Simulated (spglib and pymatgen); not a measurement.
**SmH3 in P-3c1**

Space group P-3c1 (No. 165); a = b = 6.539 Å, c = 6.806 Å, α = β = 90.00°, γ = 120.00°

| atom | site | symmetry | x | y | z |
|---|---|---|---|---|---|
| Sm | 6f | .2. | 0.3369 | 0.3369 | 0.7500 |
| H | 12g | 1 | 0.3504 | 0.3208 | 0.0916 |
| H | 2a | 32. | 0.0000 | 0.0000 | 0.2500 |
| H | 4d | 3.. | 0.3333 | 0.6667 | 0.1846 |

Question: Do the factor-group analysis of the Γ-point phonons.

Answer: Point group -3m, 24 atoms in the primitive cell, 72 modes. Γ = 5A1g + 7A2g + 12Eg + 5A1u + 7A2u + 12Eu. Acoustic: A2u + Eu. IR active: 6A2u + 11Eu. Raman active: 5A1g + 12Eg. Silent: 7A2g + 5A1u. (Labels as in phonopy's character tables, standard setting.)

Coordinates from mp-1192065 of the Materials Project (computed, not measured). (spglib and pymatgen; tolerance 0.01 Å.)
